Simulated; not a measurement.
# 1T-SnTe2 monolayer in a perpendicular field

Wanted: the out-of-plane response of the 1T-SnTe2 monolayer. A positive field points along +c.

Calculated with an electronic-structure code; plane-wave DFT, PBE-D3(BJ), built-in PAW (set soft_1); PAW set soft_1.

## 1. Set-up

The cell holds 3 atoms: 2 Te and 1 Sn. Its edges and angles: a = 3.785 Å, b = 3.785 Å, c = 37.002 Å, α = 90.0°, β = 90.0°, γ = 120.0°. Vacuum lies along c.

## 2. Relaxing the slab

The starting cell is a guess, so the in-plane lattice and the atoms are relaxed first, with the slab cut off from its images along the normal.

input.yaml reads:

```yaml
crystal:
  lattice:
    - [3.784553, 0.0, 0.0]
    - [-1.8922765, 3.27751904, 0.0]
    - [0.0, 0.0, 37.0023461016]
  atoms:
    - { symbol: Te, position: [0.6666666667, 0.3333333333, 0.4594303278] }
    - { symbol: Sn, position: [0.0, 0.0, 0.5] }
    - { symbol: Te, position: [0.3333333333, 0.6666666667, 0.5405696722] }
  periodic: [true, true, false]
kpoints:
  mp_grid: { grid: [12, 12, 1] }
hamiltonian:
  xc: pbe
  dispersion: d3bj
  pseudopotentials: { kind: paw, paw: { folder: soft_1 } }
scf:
  occupations: { method: fermi_dirac, width: 0.05 }
  convergence: { dr2_threshold: 1.0e-09 }
relax:
  f_tol: 0.004
  max_steps: 90
  cell: {}
output:
  write_potential: true
  write_density: true
  volumetric_format: npy
```

Launch:

```
dft run input.yaml --threads 2 --pin off --max-ram 3072MiB --backend cpu --events-out ev --progress --plain --runs-dir out
```

Numbers of over 12 decimals in the logs are rounded to 6 here.

What it wrote:

```text
Warning: relax.cell: scf.convergence.dr2_threshold = 1e-9 eV is looser than the 1.77450738217e-10 eV advised for a relaxation that steers and ends on the stress (1e-10 eV for each atom of the cell: 3, times the square of relax.cell.stress_2d_tol = 0.05 N/m over 13.0 Å (the atoms' height at the walk's start and 5 Å past either face), 3.845e-2 GPa, over a crystal's default 0.05). What an SCF threshold leaves in a stress goes as its square root, and in the free energy as the threshold itself, and one threshold admits the most on a small cell: [figures from the program's tests cut] Set scf.convergence.dr2_threshold to 1.77450738217e-10 eV or tighter. [rest of the remark cut]
Engine: dft, x86_64-unknown-linux-gnu
Pseudopotentials: kind: paw
Pseudopotential: Te, paw, valence charge 16, recommended cutoff 420 eV (normal), soft_1/Te.paw
Pseudopotential: Sn, paw, valence charge 14, recommended cutoff 420 eV (normal), soft_1/Sn.paw
Functional definition: PBE
  parameter kappa = 0.804
  parameter beta = 0.066725
  exchange = pbe_x(kappa = kappa, mu = beta*pi^2/3)
  correlation = pbe_c(beta = beta)
Crystal: 3 atoms, lattice volume = 458.975 Å³
Basis set: ecut = 420 eV, 8979 PW (Γ), exchange–correlation on 54×54×500 points (8 copies of the dense FFT grid, shifted against one another)
Bands: 28, of which v1, the nominal top of the filled ones, is band 23 counted from 1 (22 counted from 0)
Symmetry: 12 space group operations
Space group: P-3m1 (ITA 164), of the structure as read, at distance tolerance 7.7e-5 Å
k-points: 19 of 144
Non-local potential: Te, projectors of the file, l = 0: 2, l = 1: 2, l = 2: 2, l = 3: 1
Non-local potential: Sn, projectors of the file, l = 0: 2, l = 1: 2, l = 2: 2, l = 3: 1
PAW form: soft (Blöchl's): semilocal exchange-correlation on the pseudo side does not see the compensation charge
PAW one-centre angular grid: Te, 590 points (default); XC on 64 Gauss nodes
PAW one-centre angular grid: Sn, 590 points (default); XC on 64 Gauss nodes
Initial density: superposition of atomic densities (neutral atoms: chi_scale 0, normalization atom)
Initial wavefunctions: pseudopotential atomic-orbital guess
Functional: x = pbe(κ = 0.804, μ = 0.219515), c = pbe(β = 0.066725)
iter 1 solved again at ethr=1.13e-3 eV; its pass at ethr=3.10e-3 eV (dr2=5.20e-1 eV) is discarded
SCF iter   1: F=—  HF=-19983.508614 eV  |F-HF|=—  |Δ(HF+E_count)|=         —  Δρ=1.06e-2  dr2=5.26e-1  ethr=1.13e-3  ⟨swp⟩=2.0  Hψ=5548  notcnv=0
preconditioner: auto → LDOS  [insulator: Δε(μ)=0.136 eV  Ē_g=9.830 eV  σ=0.050 eV  W_gap=0.54  n_scr=20 (ndim 8)  ℏωp=6.9 eV  f_vac=0.798  D(μ)=0.92/eV (n_scr^D=6)  ε∞_Penn≈1.5  β→1.0]
SCF iter   2: F=—  HF=-19983.464274 eV  |F-HF|=—  |Δ(HF+E_count)|=   4.43e-2  Δρ=3.45e-3  dr2=1.07e-1  ethr=1.13e-3  ⟨swp⟩=5.5  Hψ=1451  notcnv=0  defer=2
SCF iter   3: F=—  HF=-19983.436820 eV  |F-HF|=—  |Δ(HF+E_count)|=   2.75e-2  Δρ=1.63e-3  dr2=2.66e-2  ethr=2.32e-4  ⟨swp⟩=5.0  Hψ=1460  notcnv=0  defer=5
SCF iter   4: F=—  HF=-19983.429825 eV  |F-HF|=—  |Δ(HF+E_count)|=   7.00e-3  Δρ=4.08e-4  dr2=1.31e-3  ethr=5.77e-5  ⟨swp⟩=4.1  Hψ=1278  notcnv=0  defer=7
SCF iter   5: F=—  HF=-19983.429419 eV  |F-HF|=—  |Δ(HF+E_count)|=   4.05e-4  Δρ=9.09e-5  dr2=7.54e-5  ethr=2.84e-6  ⟨swp⟩=3.9  Hψ=1276  notcnv=0  defer=7
SCF iter   6: F=—  HF=-19983.429406 eV  |F-HF|=—  |Δ(HF+E_count)|=   1.35e-5  Δρ=1.83e-5  dr2=1.96e-6  ethr=1.64e-7  ⟨swp⟩=3.9  Hψ=1190  notcnv=0  defer=7
SCF iter   7: F=—  HF=-19983.429391 eV  |F-HF|=—  |Δ(HF+E_count)|=   1.53e-5  Δρ=2.86e-6  dr2=3.12e-8  ethr=4.27e-9  ⟨swp⟩=3.3  Hψ=1185  notcnv=0  defer=7
SCF iter   8: F=—  HF=-19983.429391 eV  |F-HF|=—  |Δ(HF+E_count)|=   7.20e-8  Δρ=5.94e-7  dr2=1.99e-9  ethr=6.78e-11  ⟨swp⟩=4.1  Hψ=1338  notcnv=0  defer=7
SCF iter   9: F=-19983.429391 eV  HF=-19983.429391 eV  |F-HF|=1.18e-9  |Δ(HF+E_count)|=   6.01e-9  Δρ=1.42e-7  dr2=7.90e-11  ethr=2.17e-12  ⟨swp⟩=13.7  Hψ=4335  notcnv=0
SCF 1 converged in 9 iterations: F = -19983.429391 eV  dr2 = 7.90e-11
  greatest PAW one-centre occupation: 0.998 electrons in one spin orbital (limit 2), on the Te atom at site 2 (counted from 0), in its partial waves of l = 2
relax step   1: F+E_penalty+E_count = -19983.42939069 eV  Δ(F+E_penalty+E_count) = +0.000e0 eV  max|allowed force component| = 5.006e0 eV/Å  Δτ_max = 0.0000 Å  P = +17.597 N/m  Ω = 458.975 Å³  fix = [c, alpha, beta]  reactions: c +0.000 N/m  (9 SCF iters, accepted)
Crystal: 3 atoms, lattice volume = 467.111 Å³
Basis set: ecut = 420 eV, 9099 PW (Γ), exchange–correlation on 54×54×500 points (8 copies of the dense FFT grid, shifted against one another)
Initial density: handed on by an earlier stage of this run
Initial wavefunctions: those handed on with the density
iter 1 solved again at ethr=1.05e-4 eV; its pass at ethr=3.10e-3 eV (dr2=4.84e-2 eV) is discarded
SCF iter   1: F=—  HF=-19984.936763 eV  |F-HF|=—  |Δ(HF+E_count)|=         —  Δρ=3.56e-3  dr2=5.01e-2  ethr=1.05e-4  ⟨swp⟩=3.3  Hψ=4365  notcnv=0
preconditioner: auto → LDOS  [metal: Δε(μ)=0.180 eV  Ē_g=9.053 eV  σ=0.050 eV  W_gap=0.49  n_scr=20 (ndim 8)  ℏωp=6.9 eV  f_vac=0.791  D(μ)=0.98/eV (n_scr^D=6)  β→1.0]
SCF iter   2: F=—  HF=-19984.932661 eV  |F-HF|=—  |Δ(HF+E_count)|=   4.10e-3  Δρ=1.01e-3  dr2=7.39e-3  ethr=1.05e-4  ⟨swp⟩=3.9  Hψ=1125  notcnv=0
SCF iter   3: F=—  HF=-19984.930828 eV  |F-HF|=—  |Δ(HF+E_count)|=   1.83e-3  Δρ=2.55e-4  dr2=1.19e-3  ethr=1.61e-5  ⟨swp⟩=3.9  Hψ=1346  notcnv=0
SCF iter   4: F=—  HF=-19984.930633 eV  |F-HF|=—  |Δ(HF+E_count)|=   1.94e-4  Δρ=1.14e-4  dr2=2.06e-4  ethr=2.59e-6  ⟨swp⟩=3.3  Hψ=1177  notcnv=0
SCF iter   5: F=—  HF=-19984.930599 eV  |F-HF|=—  |Δ(HF+E_count)|=   3.46e-5  Δρ=2.75e-5  dr2=8.91e-6  ethr=4.47e-7  ⟨swp⟩=3.8  Hψ=1064  notcnv=0
SCF iter   6: F=—  HF=-19984.930600 eV  |F-HF|=—  |Δ(HF+E_count)|=   8.94e-7  Δρ=5.79e-6  dr2=2.56e-7  ethr=1.94e-8  ⟨swp⟩=3.7  Hψ=1187  notcnv=0
SCF iter   7: F=—  HF=-19984.930583 eV  |F-HF|=—  |Δ(HF+E_count)|=   1.63e-5  Δρ=1.18e-6  dr2=7.56e-9  ethr=5.57e-10  ⟨swp⟩=3.9  Hψ=1211  notcnv=0
SCF iter   8: F=-19984.930583 eV  HF=-19984.930583 eV  |F-HF|=2.44e-9  |Δ(HF+E_count)|=   1.63e-8  Δρ=2.10e-7  dr2=9.98e-11  ethr=2.17e-12  ⟨swp⟩=13.5  Hψ=4358  notcnv=0
SCF 2 converged in 8 iterations: F = -19984.930583 eV  dr2 = 9.98e-11
relax step   2: F+E_penalty+E_count = -19984.93058341 eV  Δ(F+E_penalty+E_count) = -1.501e0 eV  max|allowed force component| = 1.848e0 eV/Å  Δτ_max = 0.1983 Å  P = +8.765 N/m  Ω = 467.111 Å³  energy of the carried Pulay correction = -2.567e-4 eV  fix = [c, alpha, beta]  reactions: c +0.000 N/m  (8 SCF iters, accepted)
[...]
SCF iter   3: F=—  HF=-19985.401296 eV  |F-HF|=—  |Δ(HF+E_count)|=   2.76e-3  Δρ=2.32e-4  dr2=7.19e-4  ethr=3.07e-5  ⟨swp⟩=3.0  Hψ=1133  notcnv=0  defer=1
SCF iter   4: F=—  HF=-19985.401198 eV  |F-HF|=—  |Δ(HF+E_count)|=   9.77e-5  Δρ=3.65e-5  dr2=9.95e-6  ethr=1.56e-6  ⟨swp⟩=3.6  Hψ=1052  notcnv=0  defer=1
SCF iter   5: F=—  HF=-19985.401187 eV  |F-HF|=—  |Δ(HF+E_count)|=   1.14e-5  Δρ=6.73e-6  dr2=1.29e-7  ethr=2.16e-8  ⟨swp⟩=3.3  Hψ=1122  notcnv=0  defer=1
SCF iter   6: F=—  HF=-19985.401174 eV  |F-HF|=—  |Δ(HF+E_count)|=   1.24e-5  Δρ=1.60e-6  dr2=1.03e-8  ethr=2.80e-10  ⟨swp⟩=3.4  Hψ=1183  notcnv=0  defer=1
SCF iter   7: F=-19985.401174 eV  HF=-19985.401174 eV  |F-HF|=3.64e-9  |Δ(HF+E_count)|=   4.78e-8  Δρ=2.59e-7  dr2=2.03e-10  ethr=2.17e-12  ⟨swp⟩=13.1  Hψ=4336  notcnv=0
SCF 3 converged in 7 iterations: F = -19985.401174 eV  dr2 = 2.03e-10
relax step   3: F+E_penalty+E_count = -19985.40117442 eV  Δ(F+E_penalty+E_count) = -4.706e-1 eV  max|allowed force component| = 6.460e-1 eV/Å  Δτ_max = 0.0517 Å  P = +2.886 N/m  Ω = 503.800 Å³  energy of the carried Pulay correction = -1.328e-3 eV  fix = [c, alpha, beta]  reactions: c +0.000 N/m  (7 SCF iters, accepted)
[...]
relax step   4: F+E_penalty+E_count = -19985.48061016 eV  Δ(F+E_penalty+E_count) = -7.944e-2 eV  max|allowed force component| = 1.594e-1 eV/Å  Δτ_max = 0.0295 Å  P = +0.709 N/m  Ω = 522.960 Å³  energy of the carried Pulay correction = -1.837e-3 eV  fix = [c, alpha, beta]  reactions: c +0.000 N/m  (7 SCF iters, accepted)
[...]
relax step   5: F+E_penalty+E_count = -19985.48648038 eV  Δ(F+E_penalty+E_count) = -5.870e-3 eV  max|allowed force component| = 2.007e-2 eV/Å  Δτ_max = 0.0095 Å  P = +0.088 N/m  Ω = 529.503 Å³  energy of the carried Pulay correction = -2.004e-3 eV  fix = [c, alpha, beta]  reactions: c +0.000 N/m  (6 SCF iters, accepted)
[...]
relax step   6: F+E_penalty+E_count = -19985.48655964 eV  Δ(F+E_penalty+E_count) = -7.926e-5 eV  max|allowed force component| = 7.916e-4 eV/Å  Δτ_max = 0.0017 Å  P = +0.008 N/m  Ω = 530.321 Å³  energy of the carried Pulay correction = -2.024e-3 eV  fix = [c, alpha, beta]  reactions: c +0.000 N/m  (5 SCF iters, accepted)
Basis set: ecut = 420 eV, 10359 PW (Γ), exchange–correlation on 60×60×500 points (8 copies of the dense FFT grid, shifted against one another)
Initial wavefunctions: pseudopotential atomic-orbital guess (no wavefunctions were taken with the density)
iter 1 solved again at ethr=4.07e-6 eV; its pass at ethr=3.10e-3 eV (dr2=1.87e-3 eV) is discarded
SCF iter   1: F=—  HF=-19985.486099 eV  |F-HF|=—  |Δ(HF+E_count)|=         —  Δρ=1.08e-4  dr2=5.01e-6  ethr=4.07e-6  ⟨swp⟩=4.0  Hψ=5531  notcnv=0
eigensolver tolerance schedule: the retry pair's looser diagonalisation over-reported the residual by 373.09 of it (diagonalisation noise at 0.96 of the residual, at the tolerance the schedule requests for it); recorded, not acted on — ethr = c·dr2/N_el stays at c = 1.0e-1
preconditioner: auto → LDOS  [metal: Δε(μ)=0.125 eV  Ē_g=8.282 eV  σ=0.050 eV  W_gap=0.45  n_scr=38 (ndim 8)  ℏωp=6.4 eV  f_vac=0.788  D(μ)=1.36/eV (n_scr^D=8)  β→1.0]
SCF iter   2: F=—  HF=-19985.487836 eV  |F-HF|=—  |Δ(HF+E_count)|=   1.74e-3  Δρ=2.25e-5  dr2=2.49e-6  ethr=1.09e-8  ⟨swp⟩=4.1  Hψ=1424  notcnv=0
SCF iter   3: F=—  HF=-19985.487806 eV  |F-HF|=—  |Δ(HF+E_count)|=   3.01e-5  Δρ=6.99e-6  dr2=2.26e-7  ethr=5.42e-9  ⟨swp⟩=2.3  Hψ=984  notcnv=0
SCF iter   4: F=—  HF=-19985.487819 eV  |F-HF|=—  |Δ(HF+E_count)|=   1.27e-5  Δρ=1.37e-6  dr2=1.17e-8  ethr=4.91e-10  ⟨swp⟩=3.2  Hψ=1152  notcnv=0
SCF iter   5: F=-19985.487820 eV  HF=-19985.487820 eV  |F-HF|=1.79e-7  |Δ(HF+E_count)|=   1.28e-6  Δρ=3.07e-7  dr2=2.63e-10  ethr=2.17e-12  ⟨swp⟩=14.7  Hψ=4932  notcnv=0
SCF 7 converged in 5 iterations: F = -19985.487820 eV  dr2 = 2.63e-10
relax step   7: F+E_penalty+E_count = -19985.48782032 eV  Δ(F+E_penalty+E_count) = -1.261e-3 eV  max|allowed force component| = 1.111e-3 eV/Å  Δτ_max = 0.0000 Å  P = +0.002 N/m  Ω = 530.321 Å³  fix = [c, alpha, beta]  reactions: c +0.000 N/m  stress off target by 2.40e-3 N/m on what of the cell is left free  SCF on the basis re-selected at this cell (its energy is not comparable with the rows above)  (5 SCF iters)
basis re-selected at this cell: Δ(F+E_penalty+E_count) = -1.261e-3 eV, ΔP = -0.005 N/m vs the last step (what re-selecting the basis moved, of the pressure what is left beyond the Pulay correction that the steps carried, after the strain that the cell walked since its last selection, with what the two solves' SCF thresholds leave and, on support functions, any second-order correction that the steps lacked; it is no measure of the basis error at this ecutwfc). The dense FFT grid was sized anew with the basis: this SCF ran on 30×30×250 points, the steps before it on 27×27×250, so part of this shift can come from that change (see relax.cell in the input reference). [rest of the remark cut]
WARN: The input density's exchange-correlation potential varies sharply where the density is thin. Do not read a vacuum level from v_tot or v_xc, or from such a field of the output density. On a cell that repeats whose density bears no net charge and no dipole along the vacuum's axis use v_es (v_loc + v_h of the components); under efield.dipole_correction with no amplitude use v_es + v_field, which holds any external [...]
SCF converged after 5 iterations
Free energy (F): -19985.487820 eV
Harris-Foulkes:  -19985.487820 eV  (|F-HF|=1.79e-7)
Internal energy: -19985.476557 eV  (E = F + TS)
E sigma→0 (E₀):  -19985.482189 eV
Entropy (-TS):   -0.011263 eV (-3.754 meV/atom)
Fermi energy:    -5.018028 eV
--- Per-component energies (eV) ---
  E_band       = -1249.685307
  E_kinetic    = 511.499901
  E_local      = -103667.746971  (includes V_loc(G=0)·N_el)
  E_nonlocal   = 276.548294
  E_hartree    = 51514.585735
  E_xc         = -369.344151
  E_vxc        = -282.181597  (∫ρ·V_xc dr)
  E_paw        = -13712.924925  (= ΣΔE_a)
  E_vpaw       = -1116.979570  (= ΣTr[D̂ρ^β])
  E_aug_tail   = 0.000482  (compensation charges beyond the density's cutoff)
  E_ewald      = 45462.781468
  E_disp       = -0.876389  (pairwise vdW)
  E_smearing   = -0.011263  (= −TS)
  E_closure    = -0.000000  (closes the sum)
  Σ components = -19985.487820   (vs F -19985.487820, Δ=0.00e0)
--- Forces (eV/Å), atoms counted from 1 ---
  atom   1  Te    -0.00000000     0.00000000     0.00111107
  atom   2  Sn     0.00000000    -0.00000000     0.00000000
  atom   3  Te     0.00000000    -0.00000000    -0.00111107
  max |Σ_I F_I| component: 1.16e-18 eV/Å
--- 2D stress c σ (N/m, compression-positive) ---
        0.002401      -0.000000      -0.000000
       -0.000000       0.002401       0.000000
       -0.000000       0.000000       0.000000
  P = ½ c Tr σ = 0.0024 N/m
--- Band table (eV; the first three rows and the last of 19) ---
  k-point 0: bands = [... 19 lower, -5.4869, -5.4869, -5.0119, -5.0119, -4.0454, -2.3039, -1.7066, -1.7066, ... 1 higher]
  k-point 1: bands = [... 19 lower, -6.2004, -5.7271, -5.4428, -4.9637, -3.6457, -2.0336, -1.6344, -1.5558, ... 1 higher]
  k-point 2: bands = [... 19 lower, -6.6621, -6.1941, -6.1659, -5.0064, -3.6187, -1.9852, -1.2121, -0.8789, ... 1 higher]
  k-point 18: bands = [... 19 lower, -8.7130, -8.5449, -6.2496, -6.2496, -4.4580, -1.1492, -1.1492, -0.2316, ... 1 higher]
  the weakly bound empty levels are not read free of the cell's end (no_gap_told)
--- Relaxed structure (6 steps of the walk, 6 accepted, 1 SCFs on fresh bases) ---
  F+E_penalty+E_count = -19985.48782032 eV   max|allowed force component| = 1.111e-3 eV/Å   (the final SCF, on the basis selected at the relaxed cell)
  cell:  # Å, volume = 530.3215 Å³
    - [4.068082, 0, 0]
    - [-2.034041, 3.523062, 0]
    - [0, 0, 37.0023461016]
  atoms:
    - { symbol: Te, position: [0.666667, 0.333333, 0.451572] }
    - { symbol: Sn, position: [0, 0, 0.500000] }
    - { symbol: Te, position: [0.333333, 0.666667, 0.548428] }
```

Run time: 44 s. Hardware: 2 threads of Intel Xeon Platinum 8375C at 2.90GHz (Ice Lake), shared host; peak memory 1 GiB.

Relaxation path:

| step | energy less that of the first step (eV) | largest force component (eV/Å) | volume (Å³) |
| --- | --- | --- | --- |
| 1 | 0.0000 | 5.0060 | 458.98 |
| 2 | -1.5012 | 1.8481 | 467.11 |
| 3 | -1.9718 | 0.6460 | 503.80 |
| 4 | -2.0512 | 0.1594 | 522.96 |
| 5 | -2.0571 | 0.0201 | 529.50 |
| 6 | -2.0572 | 0.0008 | 530.32 |
| 7* | -2.0584 | 0.0011 | 530.32 |

Relaxation steps marked * repeat the geometry before them on a plane-wave basis chosen anew for their cell, so energy and pressure can jump there.

Forces are held to the 12 operations that the run works with; a distortion that breaks them can't arise in this run.

| cell as run | before | after | change |
| --- | --- | --- | --- |
| a (Å) | 3.785 | 4.068 | +7.5 % |
| b (Å) | 3.785 | 4.068 | +7.5 % |

The atoms that moved most (Å, along periodic axes as changes of fractional coordinates times the final cell, across vacuum about the mean position):

| atom | dx | dy | dz | length |
| --- | --- | --- | --- | --- |
| Te1 | 0.000 | 0.000 | -0.291 | 0.291 |
| Te3 | 0.000 | 0.000 | 0.291 | 0.291 |

The relaxed structure:

```xyz
3
Lattice="4.0681 0.0000 0.0000 -2.0340 3.5231 0.0000 0.0000 0.0000 37.0023" Properties=species:S:1:pos:R:3
Te    2.0340    1.1744   16.7092
Sn    0.0000    0.0000   18.5012
Te    0.0000    2.3487   20.2931
```

Numbers from this step:

* energy at zero smearing: -19985.4822 eV

The lattice constant a goes from 3.785 to 4.068 Å.

(Part 1 of 2 ends here.)

[Logs are printed without paths, hosts, clocks, repeated set-up lines and the standing remarks that a program may print on its own settings, such as how far it seeks lower states.]

[Hosts, paths, dates, database ids (printed as entryN), source tags and the programs' standing remarks are cut or masked in the printed files.]

[Maps of the electrostatic potential energy from the program leave out the sawtooth potential of an applied field or a dipole correction, so their vacuum need not be flat; planar profiles and work functions include it.]
